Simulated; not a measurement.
Bond stretch in B2, triplet.

- ROCCSD(T) = CCSD(T) on ROHF/cc-pVTZ, frozen core
- NEVPT2 = SC NEVPT2 on CASSCF(6,8)/cc-pVTZ, frozen core
- UKS-PBE = unrestricted PBE/cc-pVTZ
- NEVPT4(SD) = unnamed code with FIC NEVPT4(SD) on CASSCF(6,8)/cc-pVTZ, frozen core
- MRCISD+Q = FIC MRCISD+Q on CASSCF(6,8)/cc-pVTZ, frozen core

Cost and agreement with MRCISD+Q over the 10 points of the scan, with MRCISD+Q as yardstick. Costs are rough ratios of core time on shared cores, each with its mean field (Kohn-Sham runs search longer for lower solutions than correlated ones do); the miss is the largest difference from MRCISD+Q of the curve after the mean shift, in kJ/mol.

```json
[
 {"level": "ROCCSD(T)", "relative cost": "1", "largest difference": "70.9"},
 {"level": "NEVPT2", "relative cost": "1", "largest difference": "4.2"},
 {"level": "UKS-PBE", "relative cost": "1", "largest difference": "18.7"},
 {"level": "NEVPT4(SD)", "relative cost": "2", "largest difference": "0.4"}
]
```

Costs within a factor of two of each other count as equal.

The scan ran from 1.21 to 6.50 Å; beyond the distances shown one of the unrestricted levels run for this scan, shown here or not, changes its spin distribution in one step. The T1 diagnostic of CCSD on the restricted reference of ROCCSD(T) exceeds 0.045 at 1.54 to 1.79 Å. The unrestricted determinant behind UKS-PBE is spin-contaminated at 1.21 to 1.79 Å (<S²> up to 2.8, against 2.00 for a pure triplet). Also computed but left out beside MRCISD+Q, since their determinant holds another spin at the minimum (<S²> over 0.7 above the pure value): UHF, UCCSD, UCCSD(T), UHF/LANL2DZ, UHF/STO-3G.
